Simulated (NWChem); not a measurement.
System meant: CH4ClFOSi; SMILES CO[Si@H](F)Cl

Input file for NWChem:

```
start job
memory heap 200 mb stack 900 mb global 1100 mb
geometry units angstroms noautoz
  C     -0.920610     2.049191    -0.478866
  O     -0.125747     1.444516     0.533164
  Si     0.522467    -0.069828     0.492694
  F      1.724026    -0.164811    -0.604748
  Cl    -0.904952    -1.449366    -0.091225
  H     -1.710505     1.357606    -0.844961
  H     -0.297688     2.365709    -1.343223
  H     -1.407038     2.946370    -0.047735
  H      1.061196    -0.369030     1.840249
end
basis spherical
  * library def2-svp
end
dft
  odft
  mult 2
  xc xpbe96 cpbe96
  iterations 150
  mulliken
end
task dft energy
```

End of the output:

```
 Summary of "ao basis" -> "ao basis" (spherical)
 ------------------------------------------------------------------------------
       Tag                 Description            Shells   Functions and Types
 ---------------- ------------------------------  ------  ---------------------
 C                          def2-svp                 6       14   3s2p1d
 O                          def2-svp                 6       14   3s2p1d
 Si                         def2-svp                 8       18   4s3p1d
 F                          def2-svp                 6       14   3s2p1d
 Cl                         def2-svp                 8       18   4s3p1d
 H                          def2-svp                 3        5   2s1p

 Summary of "ao basis" -> "ao basis" (spherical)
 ------------------------------------------------------------------------------
       Tag                 Description            Shells   Functions and Types
 ---------------- ------------------------------  ------  ---------------------
 C                          def2-svp                 6       14   3s2p1d
 O                          def2-svp                 6       14   3s2p1d
 Si                         def2-svp                 8       18   4s3p1d
 F                          def2-svp                 6       14   3s2p1d
 Cl                         def2-svp                 8       18   4s3p1d
 H                          def2-svp                 3        5   2s1p

  number of electrons :                   58
  multiplicity        :                    2
 ------------------------------------------------------------------------
  no. of electrons and multiplicity not compatible                  58
 ------------------------------------------------------------------------
 ------------------------------------------------------------------------
  current input line :
    24: task dft energy
 ------------------------------------------------------------------------
 ------------------------------------------------------------------------
 There is an error in the input file
 ------------------------------------------------------------------------
 For more information see the NWChem manual at https://nwchemgit.github.io

0: no. of electrons and multiplicity not compatible:Received an Error in Communication
```

Problem. Can this run be used? If not, why, and what is the fix?

Solution. The program refused the input. Cause: the multiplicity doesn't fit the number of electrons (an even count wants an odd multiplicity, and the reverse). This input runs:
```
start job
memory heap 200 mb stack 900 mb global 1100 mb
geometry units angstroms noautoz
  C     -0.920610     2.049191    -0.478866
  O     -0.125747     1.444516     0.533164
  Si     0.522467    -0.069828     0.492694
  F      1.724026    -0.164811    -0.604748
  Cl    -0.904952    -1.449366    -0.091225
  H     -1.710505     1.357606    -0.844961
  H     -0.297688     2.365709    -1.343223
  H     -1.407038     2.946370    -0.047735
  H      1.061196    -0.369030     1.840249
end
basis spherical
  * library def2-svp
end
dft
  xc xpbe96 cpbe96
  iterations 150
  mulliken
end
task dft energy
```
It converges to -964.44129 Ha (PBE/def2-SVP).
